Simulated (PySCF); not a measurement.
Gas-phase reaction: 2 GeH2 + 2 C3H8 → 2 CH3GeH3 + C4H8 (cyclic)

Method: PySCF energies plus ideal-gas RRHO corrections (1 bar). † marks an energy on the PBE0/def2-TZVP geometry and frequencies; other levels use their own. CCSD(T) freezes the core. 6-31G* has spherical d functions here. All species are closed-shell singlets. Ge: all electrons, no relativistic terms. GeH2: computed as isolated molecules; such fragments, hydroxides, amides, oligomers or adducts are transient or little studied in the gas. CCSD(T) isn't extrapolated to the basis-set limit. The harmonic model lacks anharmonicity and excited electronic states, which grow with temperature; levels with a mode under 35 cm⁻¹ are left out. Internal rotation in C3H8, CH3GeH3 is treated as a harmonic vibration of one conformer, which makes the entropy rough.

| level | ΔE electronic, kJ | ΔH°(298 K), kJ | ΔS°(298 K), J/K | ΔG°(800 K), kJ |
|---|---|---|---|---|
| CCSD(T)/def2-SVP† | -175 | -180 | -176 | -42 |
| HF/6-31G* | -129 | -135 | -177 | 5 |
| HF/def2-TZVP† | -147 | -151 | -176 | -13 |
| PBE/def2-SVP | -190 | -194 | -174 | -59 |
| PBE0/def2-QZVP† | -202 | -206 | -176 | -68 |
| PBE0/def2-SVP† | -205 | -210 | -176 | -72 |
| PBE0/def2-TZVP | -203 | -207 | -176 | -69 |
| ωB97M-V/def2-TZVP† | -184 | -188 | -176 | -50 |
ΔH° is lowest at PBE0/def2-SVP† and highest at HF/6-31G*. No reference value is set beside these.
